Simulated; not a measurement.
# What Ba3PN (model cell, started as antiperovskite) distorts into, part 2 of 3

Aim: this structure of Ba3PN (model cell, started as antiperovskite) is to be tested for unstable modes, and one is followed downhill.

DFT PBEsol, scalar-relativistic, plane waves, PAW; PAW set soft_1.

So far, highest frequency on the path or at a solved wavevector (cm⁻¹): step 2 (response at finite wavevector) 376. Also lowest frequency on the path (cm⁻¹): step 2 -227.

The structure was built from a prototype and need not be the compound's stable phase.

**6. Relaxation from the frozen mode**

Starting from the lowest point found, all atoms and the cell are let go, so that strain and other modes of the same symmetry can join in.

Input file input.yaml:

```yaml
crystal:
  lattice:
    - [5.3115276496, 0.0, 0.0]
    - [0.0, 5.3115276496, 0.0]
    - [0.0, 0.0, 5.3115276496]
  atoms:
    - { symbol: P, position: [0.0, -0.0021975264, 0.0] }
    - { symbol: "N", position: [0.5, 0.4585806543, 0.5] }
    - { symbol: Ba, position: [0.5, 0.502035871, 0.0] }
    - { symbol: Ba, position: [0.5, 0.0006485711, 0.5] }
    - { symbol: Ba, position: [0.0, 0.502035871, 0.5] }
kpoints:
  mp_grid: { grid: [8, 8, 8] }
hamiltonian:
  xc: pbesol
  pseudopotentials: { kind: paw, paw: { folder: soft_1 }, xc_functional: pbe }
scf:
  occupations: { method: methfessel_paxton, width: 0.2 }
output:
  forces: true
  stress: true
  eigenvalues: true
relax:
  adjacent_minimum: "off"
  f_tol: 0.002
  max_steps: 120
  cell: { stress_tol: 0.03 }
```

Run with:

```bash
$ dft run input.yaml --threads 4 --pin off --max-ram 16384MiB --backend cpu --events-out ev --progress --plain --runs-dir out
```

Numbers of over 12 decimals in the logs are rounded to 6 here.

The log of the run:

```text
[...]
Crystal: 5 atoms, lattice volume = 149.851 Å³
Basis set: ecut = 420 eV, 2945 PW (Γ), exchange–correlation on 72×72×72 points (8 copies of the dense FFT grid, shifted against one another)
Bands: 25, of which v1, the nominal top of the filled ones, is band 20 counted from 1 (19 counted from 0)
Symmetry: 8 space group operations
[...]
k-points: 75 of 512 (time reversal used)
[...]
SCF iter   1: F=—  HF=-18710.708982 eV  |F-HF|=—  |Δ(HF+E_count)|=         —  Δρ=2.33e-2  dr2=1.91e0  ethr=3.10e-3  ⟨swp⟩=9.6  Hψ=23300  notcnv=0
[...]
SCF iter   8: F=-18710.278754 eV  HF=-18710.278754 eV  |F-HF|=2.27e-9  |Δ(HF+E_count)|=   5.97e-8  S|Δr|=    0.00e0  Δρ=1.81e-6  dr2=8.52e-9  ethr=2.50e-10  ⟨swp⟩=14.4  Hψ=13540  notcnv=0
SCF 1 converged in 8 iterations: F = -18710.278754 eV  dr2 = 8.52e-9
[...]
relax step   1: F+E_penalty+E_count = -18710.27875424 eV  Δ(F+E_penalty+E_count) = +0.000e0 eV  max|allowed force component| = 2.542e-1 eV/Å  Δτ_max = 0.0000 Å  P = -0.194 GPa  Ω = 149.851 Å³  (8 SCF iters, dr2 threshold 1.00e-7 eV, accepted)
Crystal: 5 atoms, lattice volume = 148.005 Å³
Basis set: ecut = 420 eV, 2923 PW (Γ), exchange–correlation on 72×72×72 points (8 copies of the dense FFT grid, shifted against one another)
Bands: 30, of which v1, the nominal top of the filled ones, is band 20 counted from 1 (19 counted from 0)
[...]
SCF iter   7: F=-18710.223384 eV  HF=-18710.223384 eV  |F-HF|=1.03e-7  |Δ(HF+E_count)|=   2.74e-7  S|Δr|=    0.00e0  Δρ=6.93e-6  dr2=2.30e-7  ethr=1.25e-9  ⟨swp⟩=9.7  Hψ=11789  notcnv=0
SCF 2 converged in 7 iterations: F = -18710.223384 eV  dr2 = 2.30e-7
relax step   2: F+E_penalty+E_count = -18710.22338432 eV  Δ(F+E_penalty+E_count) = +5.537e-2 eV  max|allowed force component| = 1.028e0 eV/Å  Δτ_max = 0.1258 Å  P = -0.720 GPa  Ω = 148.005 Å³  energy of the carried Pulay correction = +7.411e-4 eV  (7 SCF iters, dr2 threshold 5.00e-7 eV, rejected (line search))
Crystal: 5 atoms, lattice volume = 148.548 Å³
Basis set: ecut = 420 eV, 2937 PW (Γ), exchange–correlation on 72×72×72 points (8 copies of the dense FFT grid, shifted against one another)
[...]
SCF iter   9: F=-18710.306815 eV  HF=-18710.306815 eV  |F-HF|=3.64e-12  |Δ(HF+E_count)|=  7.28e-11  S|Δr|=    0.00e0  Δρ=3.73e-8  dr2=2.47e-12  ethr=1.00e-12  ⟨swp⟩=9.3  Hψ=12412  notcnv=0
SCF 3 converged in 9 iterations: F = -18710.306815 eV  dr2 = 2.47e-12
[...]
relax step   3: F+E_penalty+E_count = -18710.30681487 eV  Δ(F+E_penalty+E_count) = -2.806e-2 eV  max|allowed force component| = 1.322e-1 eV/Å  Δτ_max = 0.0329 Å  P = -0.094 GPa  Ω = 148.548 Å³  energy of the carried Pulay correction = +5.220e-4 eV  (9 SCF iters, accepted)
[... from here on, the SCF cycles and remarks between the steps are left out ...]
relax step   4: F+E_penalty+E_count = -18710.32129488 eV  Δ(F+E_penalty+E_count) = -1.448e-2 eV  max|allowed force component| = 2.208e-1 eV/Å  Δτ_max = 0.0558 Å  P = +0.011 GPa  Ω = 147.949 Å³  energy of the carried Pulay correction = +7.637e-4 eV  (7 SCF iters, dr2 threshold 5.00e-7 eV, accepted)
relax step   5: F+E_penalty+E_count = -18710.35319445 eV  Δ(F+E_penalty+E_count) = -3.190e-2 eV  max|allowed force component| = 2.732e-1 eV/Å  Δτ_max = 0.1462 Å  P = +0.293 GPa  Ω = 147.623 Å³  energy of the carried Pulay correction = +8.955e-4 eV  (6 SCF iters, dr2 threshold 5.00e-7 eV, accepted)
relax step   6: F+E_penalty+E_count = -18710.37947765 eV  Δ(F+E_penalty+E_count) = -2.628e-2 eV  max|allowed force component| = 1.221e-1 eV/Å  Δτ_max = 0.1952 Å  P = +0.296 GPa  Ω = 150.638 Å³  energy of the carried Pulay correction = -3.134e-4 eV  (6 SCF iters, dr2 threshold 5.00e-7 eV, accepted)
relax step   7: F+E_penalty+E_count = -18710.37820429 eV  Δ(F+E_penalty+E_count) = +1.273e-3 eV  max|allowed force component| = 8.931e-2 eV/Å  Δτ_max = 0.0261 Å  P = -0.387 GPa  Ω = 153.388 Å³  energy of the carried Pulay correction = -1.395e-3 eV  (5 SCF iters, dr2 threshold 5.00e-7 eV, rejected (line search))
relax step   8: F+E_penalty+E_count = -18710.38252183 eV  Δ(F+E_penalty+E_count) = -3.044e-3 eV  max|allowed force component| = 4.458e-2 eV/Å  Δτ_max = 0.0146 Å  P = -0.040 GPa  Ω = 151.791 Å³  energy of the carried Pulay correction = -7.695e-4 eV  (8 SCF iters, accepted)
relax step   9: F+E_penalty+E_count = -18710.38283038 eV  Δ(F+E_penalty+E_count) = -3.086e-4 eV  max|allowed force component| = 2.548e-2 eV/Å  Δτ_max = 0.0045 Å  P = -0.005 GPa  Ω = 151.772 Å³  energy of the carried Pulay correction = -7.619e-4 eV  (4 SCF iters, dr2 threshold 1.24e-7 eV, accepted)
relax step  10: F+E_penalty+E_count = -18710.38182173 eV  Δ(F+E_penalty+E_count) = +1.009e-3 eV  max|allowed force component| = 8.168e-2 eV/Å  Δτ_max = 0.0125 Å  P = +0.075 GPa  Ω = 151.848 Å³  energy of the carried Pulay correction = -7.919e-4 eV  (6 SCF iters, dr2 threshold 4.06e-8 eV, rejected (line search))
relax step  11: F+E_penalty+E_count = -18710.38292462 eV  Δ(F+E_penalty+E_count) = -9.424e-5 eV  max|allowed force component| = 1.068e-3 eV/Å  Δτ_max = 0.0039 Å  P = +0.004 GPa  Ω = 151.853 Å³  energy of the carried Pulay correction = -7.940e-4 eV  (8 SCF iters, accepted)
relax step  12: F+E_penalty+E_count = -18710.38292694 eV  Δ(F+E_penalty+E_count) = -2.320e-6 eV  max|allowed force component| = 2.363e-3 eV/Å  Δτ_max = 0.0022 Å  P = +0.007 GPa  Ω = 151.902 Å³  energy of the carried Pulay correction = -8.129e-4 eV  (7 SCF iters, accepted)
relax step  13: F+E_penalty+E_count = -18710.38290017 eV  Δ(F+E_penalty+E_count) = +2.677e-5 eV  max|allowed force component| = 1.113e-3 eV/Å  Δτ_max = 0.0022 Å  P = -0.001 GPa  Ω = 151.976 Å³  energy of the carried Pulay correction = -8.421e-4 eV  (5 SCF iters, dr2 threshold 3.49e-10 eV, accepted)
relax step  14: F+E_penalty+E_count = -18710.38685418 eV  Δ(F+E_penalty+E_count) = -3.954e-3 eV  max|allowed force component| = 1.211e-2 eV/Å  Δτ_max = 0.0000 Å  P = +0.021 GPa  Ω = 151.976 Å³  stress off target by 8.73e-2 GPa  SCF on the basis re-selected at this cell (its energy is not comparable with the rows above)  (6 SCF iters)
relax step  15: F+E_penalty+E_count = -18710.38710201 eV  Δ(F+E_penalty+E_count) = -2.478e-4 eV  max|allowed force component| = 3.683e-3 eV/Å  Δτ_max = 0.0097 Å  P = +0.010 GPa  Ω = 152.291 Å³  energy of the carried Pulay correction = -1.226e-4 eV  (6 SCF iters, dr2 threshold 1.91e-8 eV, accepted)
relax step  16: F+E_penalty+E_count = -18710.38707844 eV  Δ(F+E_penalty+E_count) = +2.356e-5 eV  max|allowed force component| = 6.058e-4 eV/Å  Δτ_max = 0.0050 Å  P = -0.001 GPa  Ω = 152.469 Å³  energy of the carried Pulay correction = -1.925e-4 eV  (6 SCF iters, dr2 threshold 2.26e-9 eV, accepted)
[...]
SCF iter   5: F=-18710.387303 eV  HF=-18710.387303 eV  |F-HF|=3.64e-12  |Δ(HF+E_count)|=  1.82e-11  S|Δr|=    0.00e0  Δρ=5.14e-8  dr2=3.72e-12  ethr=1.00e-12  ⟨swp⟩=10.4  Hψ=11300  notcnv=0
SCF 17 converged in 5 iterations: F = -18710.387303 eV  dr2 = 3.72e-12
relax step  17: F+E_penalty+E_count = -18710.38730318 eV  Δ(F+E_penalty+E_count) = -2.247e-4 eV  max|allowed force component| = 3.729e-4 eV/Å  Δτ_max = 0.0000 Å  P = -0.000 GPa  Ω = 152.469 Å³  stress off target by 5.62e-3 GPa  SCF on the basis re-selected at this cell (its energy is not comparable with the rows above)  (5 SCF iters)
[...]
SCF converged after 5 iterations
[...]
Free energy (F): -18710.387303 eV
[...]
Internal energy: -18710.387781 eV  (E = F + TS)
E sigma→0 (E₀):  -18710.387423 eV
Entropy (-TS):   0.000478 eV (0.096 meV/atom)
Fermi energy:    8.542915 eV
[...]
--- Forces (eV/Å), atoms counted from 1 ---
  atom   1  P      0.00000000    -0.00013138    -0.00000000
  atom   2  N     -0.00000000     0.00001502     0.00000000
  atom   3  Ba     0.00000000    -0.00012814    -0.00000000
  atom   4  Ba    -0.00000000     0.00037292     0.00000000
  atom   5  Ba    -0.00000000    -0.00012814     0.00000000
  max |Σ_I F_I| component: 2.74e-7 eV/Å
--- Stress (GPa, compression-positive) ---
       -0.003542      -0.000000       0.000000
       -0.000000       0.005624       0.000000
        0.000000       0.000000      -0.003542
  P = ⅓ Tr σ = -0.0005 GPa (-0.005 kbar)
--- Band table (eV; the first three rows and the last of 75) ---
  k-point 0: bands = [... 16 lower, 7.0242, 7.7498, 7.9870, 7.9870, 8.7985, 8.9101, 8.9668, 9.7556, ... 6 higher]
  k-point 1: bands = [... 16 lower, 7.0902, 7.4844, 7.8906, 7.9912, 8.9523, 9.1366, 9.2005, 9.6990, ... 6 higher]
  k-point 2: bands = [... 16 lower, 7.0374, 7.2350, 7.6883, 8.0116, 9.0316, 9.5493, 9.6239, 10.1139, ... 6 higher]
  k-point 74: bands = [... 16 lower, 6.3728, 7.4041, 7.4041, 7.5428, 9.9824, 10.3193, 10.3193, 10.5133, ... 6 higher]
--- Relaxed structure (15 steps of the walk, 12 accepted, 2 SCFs on fresh bases) ---
  F+E_penalty+E_count = -18710.38730318 eV   max|allowed force component| = 3.729e-4 eV/Å   (the final SCF, on the basis selected at the relaxed cell)
  cell:  # Å, volume = 152.4686 Å³
    - [5.147848, 0, 0.0]
    - [0, 5.753459, 0.0]
    - [0, 0.0, 5.147848]
  atoms:
    - { symbol: P, position: [0, -0.082595, 0.0] }
    - { symbol: N, position: [0.5, 0.439632, 0.5] }
    - { symbol: Ba, position: [0.5, 0.542007, 0.0] }
    - { symbol: Ba, position: [0.5, 0.020052, 0.5] }
    - { symbol: Ba, position: [0, 0.542007, 0.5] }
```

It took 2.2 min on 4 threads of Arm Neoverse V2, shared host; peak memory 0.64 GiB; 8.7 min of CPU time.

The steps of the relaxation:

```
step  energy less that of the first step (eV)  largest force component (eV/Å)  pressure (GPa)  volume (Å³)
   1                                   0.0000                          0.2542           -0.19       149.85
   2                                   0.0554                          1.0279           -0.72       148.00
   3                                  -0.0281                          0.1322           -0.09       148.55
   4                                  -0.0425                          0.2208            0.01       147.95
   5                                  -0.0744                          0.2732            0.29       147.62
   6                                  -0.1007                          0.1221            0.30       150.64
   7                                  -0.0995                          0.0893           -0.39       153.39
   8                                  -0.1038                          0.0446           -0.04       151.79
   9                                  -0.1041                          0.0255            0.00       151.77
  10                                  -0.1031                          0.0817            0.07       151.85
  11                                  -0.1042                          0.0011            0.00       151.85
  12                                  -0.1042                          0.0024            0.01       151.90
  13                                  -0.1041                          0.0011            0.00       151.98
 14*                                  -0.1081                          0.0121            0.02       151.98
  15                                  -0.1083                          0.0037            0.01       152.29
  16                                  -0.1083                          0.0006            0.00       152.47
 17*                                  -0.1085                          0.0004            0.00       152.47
```

Relaxation steps marked * repeat the geometry before them on a plane-wave basis chosen anew for their cell, so energy and pressure can jump there. Relaxation steps 2, 7, 10 were tried and not accepted.

Forces are held to the 8 operations that the run works with; a distortion that breaks them can't arise in this run.

```
conventional cell, symmetrised  before  after  change
                         a (Å)   5.312  5.148  -3.1 %
                         b (Å)   5.312  5.148  -3.1 %
                         c (Å)   5.312  5.753  +8.3 %
              volume (Å³/atom)   29.97  30.49  +1.7 %
```

The atoms that moved most (Å, as changes of fractional coordinates times the final cell):

| atom | dx | dy | dz | length |
| --- | --- | --- | --- | --- |
| P1 | 0.000 | -0.463 | 0.000 | 0.463 |
| Ba3 | 0.000 | 0.230 | 0.000 | 0.230 |
| Ba5 | 0.000 | 0.230 | 0.000 | 0.230 |
| Ba4 | 0.000 | 0.112 | 0.000 | 0.112 |
| N2 | 0.000 | -0.109 | 0.000 | 0.109 |

Final coordinates:

```xyz
5
Lattice="5.1478 0.0000 0.0000 0.0000 5.7535 0.0000 0.0000 0.0000 5.1478" Properties=species:S:1:pos:R:3 pbc="T T T"
P     0.0000   -0.4752    0.0000
N     2.5739    2.5294    2.5739
Ba    2.5739    3.1184    0.0000
Ba    2.5739    0.1154    2.5739
Ba    0.0000    3.1184    2.5739
```

This step gave:

| Item | Value |
| --- | --- |
| pressure | -4.86e-4 GPa |
| volume per atom | 30.49 Å³ |
| gap on the k-mesh | 0.6463 eV |

The distorted start has space group P4mm; the relaxation ends in P4mm.

**7. The new phase in its own primitive cell**

The relaxed structure is symmetrised, reduced to its primitive cell and relaxed tightly, as its phonons need.

input.yaml, the sections that differ from step 6:

```yaml
crystal:
  lattice:
    - [5.1478484419, 0.0, 0.0]
    - [0.0, 5.1478484419, 0.0]
    - [0.0, 0.0, 5.7534592772]
  atoms:
    - { symbol: P, position: [0.0, 0.0, 0.0825946922] }
    - { symbol: "N", position: [0.5, 0.5, 0.5603681921] }
    - { symbol: Ba, position: [0.5, 0.0, 0.4579926123] }
    - { symbol: Ba, position: [0.5, 0.5, 0.9799484501] }
    - { symbol: Ba, position: [0.0, 0.5, 0.4579926123] }
kpoints:
  mp_grid: { grid: [6, 6, 4] }
scf:
  occupations: { method: fixed }
relax:
  adjacent_minimum: "off"
  f_tol: 0.001
  max_steps: 60
  cell: { stress_tol: 0.01 }
# hamiltonian, output: as in step 6
```

The log of the run:

```text
[...]
Crystal: 5 atoms, lattice volume = 152.469 Å³
Basis set: ecut = 420 eV, 3011 PW (Γ), exchange–correlation on 72×72×80 points (8 copies of the dense FFT grid, shifted against one another)
Bands: 25, of which v1, the nominal top of the filled ones, is band 20 counted from 1 (19 counted from 0)
Symmetry: 8 space group operations
[...]
k-points: 30 of 144 (time reversal used)
[...]
--- Relaxed structure (5 steps of the walk, 5 accepted, 1 SCFs on fresh bases) ---
[...]
cell:  # Å, volume = 152.5409 Å³
    - [5.146613, 0, 0]
    - [0, 5.146613, 0.0]
    - [0, 0.0, 5.758950]
  atoms:
    - { symbol: P, position: [0, 0, 0.083017] }
    - { symbol: N, position: [0.5, 0.5, 0.560481] }
    - { symbol: Ba, position: [0.5, 0, 0.457821] }
    - { symbol: Ba, position: [0.5, 0.5, 0.979756] }
    - { symbol: Ba, position: [0, 0.5, 0.457821] }
[key lines of the parts left out:]
SCF converged after 8 iterations
Free energy (F): -18710.384766 eV
Fermi energy:    8.132427 eV
P = ⅓ Tr σ = 0.0004 GPa (0.004 kbar)
```

Wall time 16 s (4 threads); peak memory 0.47 GiB.

Little changed from the start: no atom moved by 0.005 Å and no cell edge by 0.1 %.

Numbers from this step:

```
pressure           : 3.56e-4 GPa
gap on the k-mesh  : 0.6642 eV
volume per atom    : 30.51 Å³
direct gap on mesh : 0.8131 eV
```

The largest force component left is 0.51 meV/Å and the pressure is 0.000 GPa, within the tolerances set. The cell now holds 30.51 Å³/atom.

[end of part 2 of 3]

[Logs are printed without paths, hosts, clocks, repeated set-up lines and the standing remarks that a program may print on its own settings, such as how far it seeks lower states.]

[Hosts, paths, dates, database ids (printed as entryN), source tags and the programs' standing remarks are cut or masked in the printed files.]
